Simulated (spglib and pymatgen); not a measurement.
HoPPd: one structure

Space group Pnma (No. 62); a = 6.8991 Å, b = 3.9846 Å, c = 7.7019 Å, α = β = γ = 90.00°

```json
[
 {"atom": "Ho", "site": "4c", "symmetry": ".m.", "x": "0.0308", "y": "0.2500", "z": "0.6887"},
 {"atom": "P", "site": "4c", "symmetry": ".m.", "x": "0.2490", "y": "0.2500", "z": "0.3777"},
 {"atom": "Pd", "site": "4c", "symmetry": ".m.", "x": "0.1496", "y": "0.2500", "z": "0.0618"}
]
```

Q: Compute the powder pattern for neutron radiation (λ = 1.5401 Å).

A: Simulated powder pattern, neutron, λ = 1.5401 Å (kinematic, ideal powder, no thermal factors, coherent scattering alone; the 30 strongest lines at most, above 1 %, up to 2θ = 90°):

```
2θ (°)  d (Å)  I/Imax (%)          hkl
------  -----  ----------  -----------
34.35   2.608          34        (210)
34.87   2.570          74  (112)+(202)
36.33   2.470         100        (211)
37.33   2.406          28        (103)
40.91   2.204          19        (301)
41.81   2.158          49        (013)
43.91   2.060          38  (113)+(203)
45.48   1.992          49        (020)
45.91   1.974          24        (302)
54.52   1.681          13  (114)+(204)
58.56   1.574          16        (222)
60.24   1.535          25        (123)
61.62   1.503          12        (105)
62.81   1.478          19        (321)
63.47   1.464          13        (412)
65.06   1.432          13        (223)
66.61   1.402          27        (322)
67.59   1.384          44        (314)
73.59   1.286          11        (421)
73.60   1.286          35        (511)
75.21   1.262          12        (106)
77.12   1.235          15        (132)
77.14   1.235          13        (422)
77.99   1.224          30        (231)
78.39   1.218          18        (315)
79.59   1.203          22  (116)+(206)
79.84   1.200          18        (125)
81.50   1.180          18        (033)
82.97   1.163          12        (513)
86.72   1.122          18        (504)
```

The structure is the DFT-relaxed one (GGA, GGA+U or r2SCAN) of Materials Project entry mp-1212072. (spglib and pymatgen; tolerance 0.01 Å.)
